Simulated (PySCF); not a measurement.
Job for PySCF: D3(BJ) and D4 dispersion corrections on C3H9N (SMILES CCCN).

```python
from pyscf import gto
from pyscf.dispersion import dftd3, dftd4

mol = gto.M(
    atom='''
    C     1.40863727    0.46644059    0.11185928
    C     0.45737092   -0.72644228    0.08565382
    C    -0.91219591   -0.40905799   -0.52549185
    N    -1.72660099    0.58371411    0.17316896
    H     1.58087385    0.85169845   -0.89667856
    H     1.00979230    1.28374165    0.71672473
    H     2.37748546    0.19423117    0.53358277
    H     0.91128900   -1.54305540   -0.48553296
    H     0.31235707   -1.10630657    1.10314011
    H    -1.49715373   -1.33019549   -0.59081772
    H    -0.77570103   -0.05891420   -1.55338237
    H    -1.87934185    0.30825957    1.13707884
    H    -1.26681234    1.48588640    0.19069494
    ''',
    basis='def2-svp',
    charge=0, spin=0, verbose=0, max_memory=1800)
d3, d4 = {}, {}
for xc in ['hf', 'pbe', 'blyp', 'revpbe', 'tpss', 'r2scan', 'b3lyp', 'pbe0', 'bhlyp', 'camb3lyp', 'b2plyp']:
    d3[xc] = float(dftd3.DFTD3Dispersion(mol, xc=xc, version='d3bj', atm=False).get_dispersion()['energy'])
    print(f'D3(BJ) {xc:10s} {d3[xc]:14.8f} Eh')
for xc in ['hf', 'pbe', 'blyp', 'revpbe', 'tpss', 'r2scan', 'b3lyp', 'pbe0', 'bhlyp', 'camb3lyp', 'b2plyp']:
    d4[xc] = float(dftd4.DFTD4Dispersion(mol, xc={'camb3lyp': 'cam-b3lyp'}.get(xc, xc), atm=True).get_dispersion()['energy'])
    print(f'D4     {xc:10s} {d4[xc]:14.8f} Eh')
```

Program output:

```
D3(BJ) hf            -0.06507374 Eh
D3(BJ) pbe           -0.00845903 Eh
D3(BJ) blyp          -0.01711572 Eh
D3(BJ) revpbe        -0.02218435 Eh
D3(BJ) tpss          -0.01033498 Eh
D3(BJ) r2scan        -0.00232718 Eh
D3(BJ) b3lyp         -0.01385000 Eh
D3(BJ) pbe0          -0.00702479 Eh
D3(BJ) bhlyp         -0.01029631 Eh
D3(BJ) camb3lyp      -0.00590418 Eh
D3(BJ) b2plyp        -0.00608333 Eh
D4     hf            -0.02872941 Eh
D4     pbe           -0.00737510 Eh
D4     blyp          -0.01666771 Eh
D4     revpbe        -0.02676815 Eh
D4     tpss          -0.00999218 Eh
D4     r2scan        -0.00189385 Eh
D4     b3lyp         -0.01167669 Eh
D4     pbe0          -0.00613285 Eh
D4     bhlyp         -0.00773897 Eh
D4     camb3lyp      -0.00604939 Eh
D4     b2plyp        -0.00514531 Eh
```

The run finished.

Cost: about 0.04 core-seconds (a rough figure).
